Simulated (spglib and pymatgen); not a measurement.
Space group Fm-3m (No. 225); a = 11.792 Å, b = 11.792 Å, c = 11.792 Å, α = 90.00°, β = 90.00°, γ = 90.00°

```json
[
 {"atom": "Cs", "site": "8c", "symmetry": "-43m", "x": "0.2500", "y": "0.2500", "z": "0.2500"},
 {"atom": "Rb", "site": "4b", "symmetry": "m-3m", "x": "0.5000", "y": "0.5000", "z": "0.5000"},
 {"atom": "Ce", "site": "4a", "symmetry": "m-3m", "x": "0.0000", "y": "0.0000", "z": "0.0000"},
 {"atom": "Cl", "site": "24e", "symmetry": "4m.m", "x": "0.0000", "y": "0.0000", "z": "0.2332"}
]
```

Problem. Do the factor-group analysis of the Γ-point phonons.

Solution. Point group m-3m, 10 atoms in the primitive cell, 30 modes. Γ = A1g + Eg + T1g + 2T2g + 5T1u + T2u. Acoustic: T1u. IR active: 4T1u. Raman active: A1g + Eg + 2T2g. Silent: T1g + T2u. (Labels as in phonopy's character tables, standard setting.)

The structure is the DFT-relaxed one (GGA, GGA+U or r2SCAN) of Materials Project entry mp-1112520. (spglib and pymatgen; tolerance 0.01 Å.)
